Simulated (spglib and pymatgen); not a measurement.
**Y$_{3}$Au$_{2}$ structure problem**

Space group P4/mbm (No. 127); a = 8.1384 Å, b = 8.1384 Å, c = 3.8094 Å, α = 90.00°, β = 90.00°, γ = 90.00°

```json
[
 {"atom": "Y", "site": "2a", "symmetry": "4/m..", "x": "0.0000", "y": "0.0000", "z": "0.0000"},
 {"atom": "Y", "site": "4h", "symmetry": "m.2m", "x": "0.1612", "y": "0.3388", "z": "0.5000"},
 {"atom": "Au", "site": "4g", "symmetry": "m.2m", "x": "0.3655", "y": "0.1345", "z": "0.0000"}
]
```

Which reflections appear in the electron diffraction pattern down [011]?

one of each Friedel pair, out to 0.68 1/Å (kinematic intensities, thin crystal, no double diffraction; above 0.5 % of the strongest):

```csv
hkl,g (1/Å),d (Å),I (%)
1 1 -1,0.315,3.176,2.1
1 -1 1,0.315,3.176,2.1
2 1 -1,0.380,2.632,100
2 -1 1,0.380,2.632,100
3 1 -1,0.469,2.133,13
3 -1 1,0.469,2.133,13
400,0.492,2.035,47
4 1 -1,0.571,1.753,13
4 -1 1,0.571,1.753,13
1 2 -2,0.593,1.688,2.1
1 -2 2,0.593,1.688,2.1
2 2 -2,0.630,1.588,5.8
2 -2 2,0.630,1.588,5.8
5 1 -1,0.679,1.472,13
5 -1 1,0.679,1.472,13
```

Coordinates from mp-1080493 of the Materials Project (computed, not measured). Analysis: spglib and pymatgen, 0.01 Å.
